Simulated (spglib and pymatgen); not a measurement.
Space group Cmc2₁ (No. 36); a = 9.205 Å, b = 11.540 Å, c = 5.620 Å, α = β = γ = 90.00°

```json
[
 {"atom": "Nd", "site": "8b", "symmetry": "1", "x": "0.1926", "y": "0.3939", "z": "0.4675"},
 {"atom": "Nd", "site": "4a", "symmetry": "m..", "x": "0.0000", "y": "0.1041", "z": "0.4236"},
 {"atom": "Fe", "site": "4a", "symmetry": "m..", "x": "0.0000", "y": "0.6910", "z": "0.4996"},
 {"atom": "O", "site": "4a", "symmetry": "m..", "x": "0.0000", "y": "0.7162", "z": "0.1686"},
 {"atom": "O", "site": "4a", "symmetry": "m..", "x": "0.0000", "y": "0.4589", "z": "0.1400"},
 {"atom": "O", "site": "8b", "symmetry": "1", "x": "0.1542", "y": "0.2397", "z": "0.1697"},
 {"atom": "O", "site": "8b", "symmetry": "1", "x": "0.1597", "y": "0.0132", "z": "0.6967"}
]
```

Problem. Decompose the zone-centre vibrations into irreducible representations and say which are IR or Raman active.

Solution. Point group mm2, 20 atoms in the primitive cell, 60 modes. Γ = 17A1 + 13A2 + 13B1 + 17B2. Acoustic: A1 + B1 + B2. IR active: 16A1 + 12B1 + 16B2. Raman active: 16A1 + 13A2 + 12B1 + 16B2. Silent: none. (Labels as in phonopy's character tables, standard setting.)

Problem. Can this crystal be polar, piezoelectric or chiral, and how many independent tensor components has it?

Solution. 
```
Quantity                                                                                Value
------------------------  -------------------------------------------------------------------
Point group                                                                               mm2
Centre of inversion                                                                        no
Chiral (Sohncke) group                                                                     no
Spontaneous polarisation                                                allowed, components z
Dielectric tensor                                       3 independent; non-zero ε11, ε22, ε33
Piezoelectric tensor                          5 independent; non-zero d15, d24, d31, d32, d33
Elastic tensor            9 independent; non-zero C11, C12, C13, C22, C23, C33, C44, C55, C66
```

(Cartesian frame: a along x, b in the xy plane; Voigt indices.)

Coordinates from mp-1186277 of the Materials Project (computed, not measured). Worked out with spglib and pymatgen to 0.01 Å.
